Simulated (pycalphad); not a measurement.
**Effect of Zn content in Al-Cu-Zn**

All values are pycalphad results on the COST 507 light-alloy database (1999) (1 atm), not direct measurements. These are 1990s assessments: newer ones move some temperatures and phases. Not assessed as a whole: an extrapolation from subsystems, which can miss ternary compounds. Amounts are mole fractions of atoms.

```json
[
 {"alloy": "Al-6.32Cu-2.97Zn (at.%)", "liquidus (K)": "885", "first solid": "FCC_A1", "solidus (K)": "789", "phases at 540 K": "FCC_A1 0.81, ALCU_THETA 0.19"},
 {"alloy": "Al-6.32Cu-5.95Zn (at.%)", "liquidus (K)": "874", "first solid": "FCC_A1", "solidus (K)": "790", "phases at 540 K": "FCC_A1 0.80, ALCU_THETA 0.16, BCC_A2 0.05"},
 {"alloy": "Al-6.32Cu-8.92Zn (at.%)", "liquidus (K)": "864", "first solid": "FCC_A1", "solidus (K)": "801", "phases at 540 K": "FCC_A1 0.77, ALCU_THETA 0.12, BCC_A2 0.11"},
 {"alloy": "Al-6.32Cu-11.9Zn (at.%)", "liquidus (K)": "855", "first solid": "FCC_A1", "solidus (K)": "811", "phases at 540 K": "FCC_A1 0.74, BCC_A2 0.18, ALCU_THETA 0.08"},
 {"alloy": "Al-6.32Cu-17.85Zn (at.%)", "liquidus (K)": "837", "first solid": "FCC_A1", "solidus (K)": "818", "phases at 540 K": "FCC_A1 0.69, BCC_A2 0.31"}
]
```

Database names, with the compositions (at.%) that they take in these runs: ALCU_THETA: Al 67 Cu 32. FCC_A1 is fcc; BCC_A2 is bcc.
